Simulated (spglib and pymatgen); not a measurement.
A powder of Sc11Os4 is cubic.

Simulated powder pattern, Fe Kα, λ = 1.93735 Å (kinematic, ideal powder, no thermal factors, no anomalous dispersion; the 18 strongest lines at most, above 1 %, up to 2θ = 90°):

| 2θ (°) | I/Imax (%) |
|---|---|
| 29.11 | 84 |
| 33.73 | 33 |
| 41.63 | 1.6 |
| 44.29 | 10 |
| 48.45 | 100 |
| 50.83 | 1.1 |
| 51.60 | 1.7 |
| 57.52 | 55 |
| 60.34 | 9.9 |
| 67.72 | 2.3 |
| 70.95 | 14 |
| 75.98 | 1.6 |
| 77.84 | 1.4 |
| 78.45 | 23 |
| 80.90 | 17 |
| 87.57 | 1.1 |

**Question.** Index the lines and give the lattice centring and cell parameters.

**Answer.** With 1/d² = (h² + k² + l²)/a², the values of sin²θ stand in the ratios 12 : 16 : 24 : 27 : 32 : 35 : 36 : 44 : 48 : 59 : 64 : 72 : 75 : 76 : 80 : 91. Centring F, a = b = c = 13.354 Å, α = β = γ = 90.00°. Lines: 29.11° (222), 33.73° (400), 41.63° (422), 44.29° (511)+(333), 48.45° (440), 50.83° (531), 51.60° (600)+(442), 57.52° (622), 60.34° (444), 67.72° (731)+(553), 70.95° (800), 75.98° (660)+(822), 77.84° (555)+(751), 78.45° (662), 80.90° (840), 87.57° (931). The structure behind the pattern has space group Fm-3m (No. 225); the lines alone need not fix it.

Coordinates from mp-12305 of the Materials Project (computed, not measured). (spglib and pymatgen; tolerance 0.01 Å.)
